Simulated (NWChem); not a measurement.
```
            SMILES       formula  geometry optimised at
-  ---------------  ------------  ---------------------
A  O(C(=O)C)[SiH3]      C2H6O2Si          PBE0/def2-SVP
B   C[Si@@H](O)C=O      C2H6O2Si          PBE0/def2-SVP
C           [Si]=S  SiS, singlet  PBE0-D3(BJ)/def2-TZVP
D   C1(OCO1)[SiH3]      C2H6O2Si          PBE0/def2-SVP
```

**Question.** Rank by dipole moment, lowest first, as NWChem gives it at LDA (Slater exchange, VWN5)/def2-SVP. Flexible species stand in one conformer each, which need not be the lowest.

**Answer.** D (0.29 D), C (1.21 D), A (1.58 D), B (2.21 D)
